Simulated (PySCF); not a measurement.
Gas-phase reaction: GaCl + 2 Cl → GaCl3

Method: PySCF energies (xtb for GFN2) plus ideal-gas RRHO corrections (1 bar). 6-31G* has spherical d functions here. Open shells (unrestricted): Cl (multiplicity 2, electronic degeneracy 6); the rest are closed-shell singlets. GFN2 has no spin-polarisation term. Spin-orbit splitting is ignored; it lowers the true energy and changes the entropy of Cl. B3LYP is the form with VWN-RPA correlation. Ga: all electrons, no relativistic terms. The harmonic model lacks anharmonicity and excited electronic states, which grow with temperature; levels with a mode under 35 cm⁻¹ are left out.

ΔH° and ΔS° at 298 K: B3LYP/6-31G* -545 kJ, -250 J/K; GFN2-xTB -633 kJ, -245 J/K; HF/6-31G* -447 kJ, -253 J/K.

With the heat capacities included, give log10 K (1 bar) at 500, 600, 1000, 1800, 2000 K from B3LYP/6-31G*, GFN2-xTB, HF/6-31G*.


```tsv
T (K)	B3LYP/6-31G*	GFN2-xTB	HF/6-31G*
500	43.9	53.3	33.5
600	34.4	42.3	25.7
1000	15.5	20.3	10.1
1800	2.9	5.7	-0.2
2000	1.3	3.9	-1.5
```
